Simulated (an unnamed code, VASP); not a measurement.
# HC2 (armchair C ribbon N=4 H edges) in two plane-wave programs, part 2 of 2

Wanted: the spread between two codes on one cell, functional and k mesh. Of the first pair: The structure shown is the start of the unnamed-code relaxation below; VASP solves that cell, so the two are compared at the walk's first step.

VASP 6.6.1 and the unnamed code.

So far: The structure; the unnamed code: relaxation, PBE; VASP: single point, PBE, start cell, pair 1.

## (3) VASP: single point, PBE, start cell, pair 1 (continued)

Level of this step: PBE; plane waves and PAW (C, H) (VASP).

Numbers of over 12 decimals in the logs are rounded to 6 here.

OUTCAR, selected parts (step 3):

```text
ion  position               nearest neighbor table
   1  0.353  0.500  0.000-  11 1.07   7 1.42   3 1.42
   2  0.549  0.500  0.000-   7 1.42   8 1.42   4 1.42
   3  0.353  0.500  0.333-  10 1.07   5 1.42   1 1.42
   4  0.549  0.500  0.333-   5 1.42   6 1.42   2 1.42
   5  0.451  0.500  0.500-   4 1.42   3 1.42   7 1.42
   6  0.647  0.500  0.500-   9 1.07   4 1.42   8 1.42
   7  0.451  0.500  0.833-   2 1.42   1 1.42   5 1.42
   8  0.647  0.500  0.833-  12 1.07   2 1.42   6 1.42
   9  0.721  0.500  0.374-   6 1.07
  10  0.279  0.500  0.459-   3 1.07
  11  0.279  0.500  0.874-   1 1.07
  12  0.721  0.500  0.959-   8 1.07

  LATTYP: Found a simple orthorhombic cell.
 ALAT       =     4.2600000000
 B/A-ratio  =     1.6431924883
 C/A-ratio  =     2.9443661972

 Subroutine GETGRP returns: Found  8 space group operations
 (whereof  2 operations were pure point group operations)

The static configuration has the point symmetry C_1h.
 The point group associated with its full space group is D_2h.

 Found     10 irreducible k-points:

   k-points           NKPTS =     10   k-points in BZ     NKDIM =     10   number of bands    NBANDS=     30

   dimension x,y,z NGX =    96 NGY =   54 NGZ =   32
   dimension x,y,z NGXF=   192 NGYF=  108 NGZF=   64

   ENCUT  =  520.0 eV  38.22 Ry    6.18 a.u.  23.32 13.02  7.92*2*pi/ulx,y,z

   NELECT =      36.0000    total number of electrons

 k-points in reciprocal lattice and weights: Automatic mesh
   0.00000000  0.00000000  0.00000000       0.053
   0.00000000  0.00000000  0.05263158       0.105
   0.00000000  0.00000000  0.10526316       0.105
   0.00000000  0.00000000  0.15789474       0.105
   0.00000000  0.00000000  0.21052632       0.105
   0.00000000  0.00000000  0.26315789       0.105
   0.00000000  0.00000000  0.31578947       0.105
   0.00000000  0.00000000  0.36842105       0.105
   0.00000000  0.00000000  0.42105263       0.105
   0.00000000  0.00000000  0.47368421       0.105

 average (electrostatic) potential at core
       1 -57.1361       2 -57.3336       3 -57.1361       4 -57.3336       5 -57.3336
       6 -57.1361       7 -57.3336       8 -57.1361       9 -40.7922      10 -40.7923
      11 -40.7922      12 -40.7923

 E-fermi :  -1.9907

 k-point     1 :       0.0000    0.0000    0.0000
  band No.  band energies     occupation
    ...
     14      -6.3236      2.00000
     15      -6.0754      2.00000
     16      -5.6635      2.00000
     17      -3.3392      2.00000
     18      -3.1916      2.00000
     19      -0.7898      0.00000
     20      -0.7699      0.00000
     21       0.7144      0.00000
     22       1.3350      0.00000
     23       1.5591      0.00000
    ...

 k-point     2 :       0.0000    0.0000    0.0526
  band No.  band energies     occupation
    ...
     14      -6.3073      2.00000
     15      -6.0784      2.00000
     16      -5.7016      2.00000
     17      -3.4687      2.00000
     18      -3.2175      2.00000
     19      -0.7847      0.00000
     20      -0.6306      0.00000
     21       0.7361      0.00000
     22       1.3576      0.00000
     23       1.5813      0.00000
    ...

 k-point     3 :       0.0000    0.0000    0.1053
  band No.  band energies     occupation
    ...
     14      -6.2587      2.00000
     15      -6.1006      2.00000
     16      -5.8126      2.00000
     17      -3.7936      2.00000
     18      -3.2949      2.00000
     19      -0.7658      0.00000
     20      -0.2767      0.00000
     21       0.8012      0.00000
     22       1.4248      0.00000
     23       1.6479      0.00000
    ...

  Total        0.7900610      0.1501576      1.2423396      0.0000000      0.0000000     -0.0000000
  in kB        3.3842477      0.6432040      5.3215955      0.0000000      0.0000000     -0.0000000
  external PRESSURE =       3.1163491 kB  Pullay stress =       0.0000000 kB

  energy-cutoff  :      520.00
  volume of cell :      374.03
      direct lattice vectors                 reciprocal lattice vectors
    12.543000000  0.000000000  0.000000000     0.079725743  0.000000000  0.000000000
     0.000000000  7.000000000  0.000000000     0.000000000  0.142857143  0.000000000
     0.000000000  0.000000000  4.260000000     0.000000000  0.000000000  0.234741784

 POSITION                                       TOTAL-FORCE (eV/Angst)
 -----------------------------------------------------------------------------------
      4.42665      3.50000      0.00000         0.747271      0.000000      2.613573
      6.88616      3.50000      0.00000         0.143993     -0.000000     -0.447554
      4.42665      3.50000      1.42000         0.747271     -0.000000     -2.613573
      6.88616      3.50000      1.42000         0.143993      0.000000      0.447554
      5.65640      3.50000      2.13000        -0.143993     -0.000000     -0.447554
      8.11592      3.50000      2.13000        -0.747271      0.000000      2.613573
      5.65640      3.50000      3.55000        -0.143993      0.000000      0.447554
      8.11592      3.50000      3.55000        -0.747271     -0.000000     -2.613573
      9.04256      3.50000      1.59500         0.547901     -0.000000     -0.073181
      3.50000      3.50000      1.95500        -0.547901     -0.000000      0.073181
      3.50000      3.50000      3.72500        -0.547901     -0.000000     -0.073181
      9.04256      3.50000      4.08500         0.547901     -0.000000      0.073181
 -----------------------------------------------------------------------------------
    total drift:                                0.000001     -0.000000      0.000039

  FREE ENERGIE OF THE ION-ELECTRON SYSTEM (eV)
  ---------------------------------------------------
  free  energy   TOTEN  =       -86.8867674215 eV

  energy  without entropy=      -86.8867674214  energy(sigma->0) =      -86.88676742

 total charge
# of ion       s       p       d       tot
------------------------------------------
    1        0.864   1.755   0.000   2.618
    2        0.865   1.789   0.000   2.654
    3        0.864   1.755   0.000   2.618
    4        0.865   1.789   0.000   2.654
    5        0.865   1.789   0.000   2.654
    6        0.864   1.755   0.000   2.618
    7        0.865   1.789   0.000   2.654
    8        0.864   1.755   0.000   2.618
    9        0.665   0.052   0.000   0.717
   10        0.665   0.052   0.000   0.717
   11        0.665   0.052   0.000   0.717
   12        0.665   0.052   0.000   0.717
--------------------------------------------------
tot          9.579  14.379   0.000  23.958

[... 3 further parts left out ...]
```

## (4) Side by side

Known differences besides the potentials themselves: the cutoff is 420 eV in the unnamed code and 520 eV in VASP. Total energies have different zeros and are not compared.

Forces on 7 of the 12 atoms, those with the largest forces and the largest differences (eV/Å; atoms numbered as in POSCAR):

```
atom        unnamed x, y, z           VASP x, y, z
  C1    0.773, 0.000, 2.629    0.747, 0.000, 2.614
  C3   0.773, 0.000, -2.629   0.747, 0.000, -2.614
  C6   -0.773, 0.000, 2.629   -0.747, 0.000, 2.614
  C8  -0.773, 0.000, -2.629  -0.747, 0.000, -2.614
 H10   -0.534, 0.000, 0.066   -0.548, 0.000, 0.073
 H11  -0.534, 0.000, -0.066  -0.548, 0.000, -0.073
 H12    0.534, 0.000, 0.066    0.548, 0.000, 0.073
```

The forces differ by 11 meV/Å r.m.s., which is 1.2 % of the r.m.s. force of 0.938 eV/Å (both taken over all components).

## (5) the unnamed code: relaxation, PBE

This run makes the geometry at which the two programs are then compared. The cell compared in this pair holds 379.64 Å³, against 374.03 Å³ for the pair before.

The structure compared here is the end of the unnamed-code relaxation.

This is the run of step 2 again, met here at its other cell.

## (6) VASP: single point, PBE, cell relaxed in part, pair 2

The same cell, functional, mesh and smearing now go to VASP, with its own data sets.

Contents of INCAR:

```
SYSTEM = HC2
PREC = Accurate
ENCUT = 600
EDIFF = 1E-06
NELM = 120
ISMEAR = -1
SIGMA = 0.05
LREAL = .FALSE.
ALGO = Normal
GGA = PE
NBANDS = 30
LORBIT = 11
LWAVE = .FALSE.
LCHARG = .FALSE.
ISIF = 2
LASPH = .TRUE.
GGA_COMPAT = .FALSE.
EFERMI = MIDGAP
KPAR = 2
```

Contents of POSCAR:

```
HC2
1.0
   12.5430000000      0.0000000000      0.0000000000
    0.0000000000      7.0000000000      0.0000000000
    0.0000000000      0.0000000000      4.3239172324
C H
8 4
Direct
    0.3547653702      0.5000000000      0.0082413537
    0.5489812023      0.5000000000      0.9993608381
    0.3547653702      0.5000000000      0.3250919797
    0.5489812023      0.5000000000      0.3339724952
    0.4509839247      0.5000000000      0.4993608381
    0.6451997568      0.5000000000      0.5082413537
    0.4509839247      0.5000000000      0.8339724952
    0.6451997568      0.5000000000      0.8250919797
    0.7217579589      0.5000000000      0.3898449460
    0.2782071681      0.5000000000      0.4434883874
    0.2782071681      0.5000000000      0.8898449460
    0.7217579589      0.5000000000      0.9434883874
```

Contents of KPOINTS:

```
Automatic mesh
0
Gamma
1 1 19
0 0 0
```

PAW data sets: C and H (PBE family, release 64).

Run with:

```
mpirun -np 2 vasp_std
```

The program printed:

```text
[... set-up lines as in an earlier step ...]
 entering main loop
       N       E                     dE             d eps       ncg     rms          rms(c)
DAV:   1     0.283645101216E+03    0.28365E+03   -0.14004E+04   600   0.997E+02
DAV:   2    -0.449408852599E+02   -0.32859E+03   -0.31462E+03   936   0.218E+02
DAV:   3    -0.935218167044E+02   -0.48581E+02   -0.48369E+02   768   0.902E+01
DAV:   4    -0.948400172663E+02   -0.13182E+01   -0.13151E+01   768   0.189E+01
[...]
DAV:  19    -0.871453988188E+02   -0.84015E-05   -0.92237E-07   542   0.350E-03    0.487E-04
DAV:  20    -0.871454009776E+02   -0.21588E-05   -0.24986E-07   548   0.182E-03    0.362E-04
DAV:  21    -0.871454017454E+02   -0.76778E-06   -0.87950E-08   506   0.110E-03
   1 F= -.87145402E+02 E0= -.87145402E+02  d E =-.115782E-10
```

OUTCAR, selected parts (step 6):

```text
  Total        0.0037573      0.0825404      0.1190776      0.0000000      0.0000000      0.0000000
  in kB        0.0158568      0.3483377      0.5025320      0.0000000      0.0000000      0.0000000
  external PRESSURE =       0.2889088 kB  Pullay stress =       0.0000000 kB

 POSITION                                       TOTAL-FORCE (eV/Angst)
 -----------------------------------------------------------------------------------
      4.44982      3.50000      0.03563        -0.029797      0.000000     -0.006478
      6.88587      3.50000      4.32115        -0.000148     -0.000000     -0.004261
      4.44982      3.50000      1.40567        -0.029797     -0.000000      0.006478
      6.88587      3.50000      1.44407        -0.000148     -0.000000      0.004261
      5.65669      3.50000      2.15919         0.000148     -0.000000     -0.004261
      8.09274      3.50000      2.19759         0.029797     -0.000000     -0.006478
      5.65669      3.50000      3.60603         0.000148     -0.000000      0.004261
      8.09274      3.50000      3.56763         0.029797     -0.000000      0.006478
      9.05301      3.50000      1.68566         0.005249     -0.000000     -0.010035
      3.48955      3.50000      1.91761        -0.005249     -0.000000      0.010035
      3.48955      3.50000      3.84762        -0.005249     -0.000000     -0.010035
      9.05301      3.50000      4.07957         0.005249     -0.000000      0.010035
 -----------------------------------------------------------------------------------
    total drift:                               -0.000001      0.000000      0.000000

  FREE ENERGIE OF THE ION-ELECTRON SYSTEM (eV)
  ---------------------------------------------------
  free  energy   TOTEN  =       -87.1454017454 eV

  energy  without entropy=      -87.1454017454  energy(sigma->0) =      -87.14540175

[... 1 part as in an earlier step ...]

[... 2 further parts left out ...]
[key lines of the parts left out:]
E-fermi :  -2.0855
```

## (7) Side by side

What differs besides the data sets and the points named for the pairs above, as far as they apply: the cutoff is 420 eV in the unnamed code and 600 eV in VASP; the unnamed code's pressure holds a Pulay correction, VASP's none. Total energies have different zeros and are not compared.

Both answers:

```csv
quantity,unnamed code,VASP,difference
pressure (GPa),0.03,0.03,+0.01
gap on the k mesh (eV),2.458,2.456,+0.001
```

The largest component of a force difference here is 23 meV/Å. A gap on the mesh is an upper bound, since the band edges may lie between its points.

## (8) Outcome

| Item | Value |
| --- | --- |
| r.m.s. force difference (single point, PBE, start cell, pair 1) | 1.2 % of the r.m.s. force |
| difference in gap on the k mesh (single point, PBE, cell relaxed in part, pair 2) | 0.0013 eV |
| r.m.s. force difference (single point, PBE, cell relaxed in part, pair 2) | 12 meV/Å |

What this shows: The r.m.s. force difference is 12 meV/Å (single point, PBE, cell relaxed in part, pair 2), at about the 12 meV/Å picked in this series as the mark of a large difference. Such differences can come from data sets, numerical settings and the points named under the comparisons, not from the functional's error against experiment.

[Lines on the potential files, build, host, timing and source positions are cut from VASP's logs without a mark.]

[Logs are printed without paths, hosts, clocks, repeated set-up lines and the standing remarks that a program may print on its own settings, such as how far it seeks lower states.]

[Hosts, paths, dates, database ids (printed as entryN), source tags and the programs' standing remarks are cut or masked in the printed files.]

[VASP runs that did not converge can be left out without a line of their own.]
